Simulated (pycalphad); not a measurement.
An equivalent pycalphad script:

```python
from pycalphad import Database, equilibrium, calculate, variables as v
import numpy as np
db = Database('COST507.tdb')
comps = ['AL', 'MN', 'MG', 'VA']
phases = ['AL11MN4', 'AL12MN', 'AL4MN', 'AL6MN', 'AL8MN5_D810', 'ALMGMN_T', 'ALMG_BETA', 'ALMG_EPS', 'ALMG_GAMMA', 'BCC_A2', 'CBCC_A12', 'CUB_A13', 'FCC_A1', 'HCP_A3', 'LIQUID']
eq = equilibrium(db, comps, phases, {v.X('MN'): 0.0034, v.X('MG'): 0.0248, v.T: np.arange(1650, 349, -40), v.P: 101325, v.N: 1}, output=['HM', 'SM'])
```

Source of the numbers: pycalphad with the COST 507 light-alloy database (1999); pressure 1 atm. No gas phase is included, though pure Mg would boil below 1377 °C. These are 1990s assessments: newer ones move some temperatures and phases. Phase fractions are per mole of atoms. Kinetics are ignored, which matters at the lower temperatures.

Results at three of the temperatures:

```
T = 1450.00 K, P = 101325 Pa, N = 1 mol of atoms
G = -80550 J/mol, H = 44813 J/mol, S = 86.46 J/(mol K)  (SER reference)
chemical potentials (J/mol): Al -78974, Mn -178650, Mg -128854
phase             fraction      x(Al)      x(Mn)      x(Mg)
LIQUID              1.0000     0.9718     0.0034     0.0248
```

```
T = 1410.00 K, P = 101325 Pa, N = 1 mol of atoms
G = -77110 J/mol, H = 43538 J/mol, S = 85.57 J/(mol K)  (SER reference)
chemical potentials (J/mol): Al -75566, Mn -174113, Mg -124314
phase             fraction      x(Al)      x(Mn)      x(Mg)
LIQUID              1.0000     0.9718     0.0034     0.0248
```

```
T = 1250.00 K, P = 101325 Pa, N = 1 mol of atoms
G = -63720 J/mol, H = 38442 J/mol, S = 81.73 J/(mol K)  (SER reference)
chemical potentials (J/mol): Al -62302, Mn -156487, Mg -106554
phase             fraction      x(Al)      x(Mn)      x(Mg)
LIQUID              1.0000     0.9718     0.0034     0.0248
```

Changes of the phase set, refined by bisection:

```tsv
T (°C)	phases above	phases below
648.0	LIQUID	FCC_A1 + LIQUID
623.1	FCC_A1 + LIQUID	FCC_A1
600.1	FCC_A1	AL6MN + FCC_A1
190.4	AL6MN + FCC_A1	AL12MN + AL6MN + FCC_A1
186.3	AL12MN + AL6MN + FCC_A1	AL12MN + FCC_A1
156.1	AL12MN + FCC_A1	AL12MN + ALMG_BETA + FCC_A1
```

Database names, with the compositions (at.%) that they take in these runs: AL6MN: Al 86 Mn 14; AL12MN: Al 92 Mn 8; ALMG_BETA: Al 61 Mg 39. FCC_A1 is fcc.
